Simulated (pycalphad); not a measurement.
**Phase fractions of Sn-50.8Al (at.%)**

Computed with pycalphad from the COST 507 light-alloy database (1999), at 1 atm. The data set is of 1999 and partly superseded. Amounts are mole fractions of atoms.

```tsv
T (°C)	liquid	fcc	bct (Sn)
377	0.543	0.457	-
357	0.534	0.466	-
337	0.526	0.474	-
317	0.520	0.480	-
297	0.514	0.486	-
277	0.510	0.490	-
257	0.506	0.494	-
237	0.503	0.497	-
217	-	0.504	0.496
197	-	0.505	0.495
177	-	0.506	0.494
157	-	0.506	0.494
137	-	0.507	0.493
117	-	0.507	0.493
97	-	0.507	0.493
77	-	0.508	0.492
57	-	0.508	0.492
37	-	0.508	0.492
```
